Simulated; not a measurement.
Species: [Sc(N(CH3)2)3] (charge 0, multiplicity 1).

Task: Give a relaxed geometry from PBE-D3(BJ)/def2-SVP.

Result: One answer among several that fit: the end point of this relaxation, one of several conformers.
Z-matrix (Å, degrees):
```
Sc
N 1 2.0120
C 2 1.4449 1 123.85
H 3 1.1119 2 111.17 1 1.08
H 3 1.1207 4 106.70 2 -123.04
H 3 1.1211 4 107.06 5 -113.15
C 2 1.4449 3 112.36 4 -178.90
H 7 1.1119 2 111.17 3 -178.87
H 7 1.1207 8 106.69 2 -123.04
H 7 1.1211 8 107.06 9 -113.14
N 1 2.0122 2 120.06 3 17.64
C 11 1.4447 1 123.99 2 19.04
H 12 1.1120 11 111.17 1 1.17
H 12 1.1208 13 106.69 11 -123.04
H 12 1.1211 13 107.04 14 -113.14
C 11 1.4449 12 112.39 13 -178.83
H 16 1.1120 11 111.16 12 -178.87
H 16 1.1208 17 106.69 11 -123.03
H 16 1.1212 17 107.05 18 -113.14
N 1 2.0122 2 120.07 3 -162.28
C 20 1.4447 1 124.03 2 18.91
H 21 1.1120 20 111.17 1 1.16
H 21 1.1208 22 106.69 20 -123.03
H 21 1.1211 22 107.05 23 -113.14
C 20 1.4449 21 112.38 22 -178.82
H 25 1.1120 20 111.16 21 -178.88
H 25 1.1208 26 106.69 20 -123.03
H 25 1.1212 26 107.05 27 -113.14
```
